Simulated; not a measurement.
Bond stretch in Mo(Cp)2(H)2, C10H12Mo, singlet. The Mo1–H23 bond (Mo1 also carries C, C, C, C, C, C, C, C, C, C, H; H23 carries nothing else) is pulled apart rigidly from the PBE0/def2-SVP, def2 effective core potentials past Kr optimised geometry.

- UKS-PBE0 = unrestricted PBE0/def2-SVP, def2 effective core potentials past Kr
- RKS-PBE0 = restricted PBE0/def2-SVP, def2 effective core potentials past Kr
- UKS-BLYP = unrestricted BLYP/def2-SVP, def2 effective core potentials past Kr run with an electronic-structure code
- RKS-BLYP = restricted BLYP/def2-SVP, def2 effective core potentials past Kr
- UKS-PBE = unrestricted PBE/def2-SVP, def2 effective core potentials past Kr run with an electronic-structure code
- RKS-PBE = restricted PBE/def2-SVP, def2 effective core potentials past Kr

Scanned distances (Å): 1.38, 1.48, 1.59, 1.64, 1.68, 1.71, 1.78, 1.89, 2.01, 2.24, 2.44, 2.74, 3.09, 3.55, 4.12, 4.81.

Task: Where does the unrestricted solution first break spin symmetry (<S²> of 0.01 or more)?

Result: UKS-PBE0: between 2.44 and 2.74 Å; UKS-BLYP: between 2.74 and 3.09 Å; UKS-PBE: between 2.74 and 3.09 Å.

| R / Å | <S²> UKS-PBE0 | E(RKS-PBE0) − E(UKS-PBE0) / mEh | <S²> UKS-BLYP | E(RKS-BLYP) − E(UKS-BLYP) / mEh | <S²> UKS-PBE | E(RKS-PBE) − E(UKS-PBE) / mEh |
|---|---|---|---|---|---|---|
| 1.38 | 0.00 | 0.0 | 0.00 | 0.0 | 0.00 | 0.0 |
| 1.48 | 0.00 | 0.0 | 0.00 | 0.0 | 0.00 | 0.0 |
| 1.59 | 0.00 | 0.0 | 0.00 | 0.0 | 0.00 | 0.0 |
| 1.64 | 0.00 | 0.0 | 0.00 | 0.0 | 0.00 | 0.0 |
| 1.68 | 0.00 | 0.0 | 0.00 | 0.0 | 0.00 | 0.0 |
| 1.71 | 0.00 | 0.0 | 0.00 | 0.0 | 0.00 | 0.0 |
| 1.78 | 0.00 | 0.0 | 0.00 | 0.0 | 0.00 | 0.0 |
| 1.89 | 0.00 | 0.0 | 0.00 | 0.0 | 0.00 | 0.0 |
| 2.01 | 0.00 | 0.0 | 0.00 | 0.0 | 0.00 | 0.0 |
| 2.24 | 0.00 | 0.0 | 0.00 | 0.0 | 0.00 | 0.0 |
| 2.44 | 0.00 | 0.0 | 0.00 | 0.0 | 0.00 | 0.0 |
| 2.74 | 0.31 | 1.4 | 0.00 | 0.0 | 0.00 | 0.0 |
| 3.09 | 0.70 | 10.6 | 0.30 | 1.3 | 0.37 | 1.5 |
| 3.55 | 0.92 | 26.1 | 0.65 | 7.9 | 0.76 | 9.9 |
| 4.12 | 0.99 | 43.2 | 0.84 | 16.3 | 0.97 | 21.0 |
| 4.81 | 1.00 | 57.5 | 0.94 | 23.4 | 1.00 | 30.9 |
